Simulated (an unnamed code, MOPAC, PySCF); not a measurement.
Constitutional and geometric isomers with formula C3H4O. Gas-phase values, no solvent. One relaxed conformer stands for each flexible species; it need not be the lowest. Strings in code marks are SMILES.

Quantity: vertical ionisation energy (energy after one electron is removed minus that of the parent at the parent's geometry), in eV. The restricted reference of `C=CC=O` is unstable towards unrestricted orbitals.

Level 1: frozen-core MP2/cc-pVTZ // PBE-D3(BJ)/def2-TZVP (unnamed code)
Level 2: PBE/6-31G* // PBE-D3(BJ)/def2-TZVP (PySCF)
Level 3: minus the HOMO energy of PM3 // PBE-D3(BJ)/def2-TZVP (MOPAC)
Level 4: HF/cc-pVTZ // PBE-D3(BJ)/def2-TZVP (unnamed code)

```json
[
 {"species": "`C#CCO`", "level 2": "9.54", "level 3": "10.82", "level 4": "9.25"},
 {"species": "`O=C1CC1`", "level 2": "9.06", "level 3": "10.32", "level 4": "8.42"},
 {"species": "`C1[C@@H]2O[C@H]12`", "level 2": "8.78", "level 3": "10.34", "level 4": "8.27"},
 {"species": "`CC#CO`", "level 2": "8.74", "level 3": "9.83", "level 4": "8.18"},
 {"species": "`C=C1CO1`", "level 2": "9.08", "level 3": "9.96", "level 4": "8.26"},
 {"species": "`OC1=CC1` (H–O–C–C torsion 180°)", "level 2": "8.57", "level 3": "9.39", "level 4": "7.84"},
 {"species": "`C=CC=O` (C–C–C–O torsion 180°)", "level 2": "9.58", "level 3": "10.69", "level 4": "8.52"},
 {"species": "`C#COC`", "level 2": "9.06", "level 3": "10.01", "level 4": "8.43"},
 {"species": "`CC=C=O`", "level 2": "8.71", "level 3": "9.10", "level 4": "7.98"}
]
```

Task: What does level 1 give for each, and how far do the other levels lie from it on average?

Result: 
- `C#CCO`: 10.95
- `O=C1CC1`: 10.04
- `C1[C@@H]2O[C@H]12`: 9.57
- `CC#CO`: 9.58
- `C=C1CO1`: 9.49
- `OC1=CC1` (H–O–C–C torsion 180°): 9.24
- `C=CC=O` (C–C–C–O torsion 180°): 10.57
- `C#COC`: 9.82
- `CC=C=O`: 9.23
Mean absolute difference from level 1, which has limits of its own, over these rows (drawn at random from the members that have all these levels): level 2 0.82 eV, level 3 0.278 eV, level 4 1.48 eV.
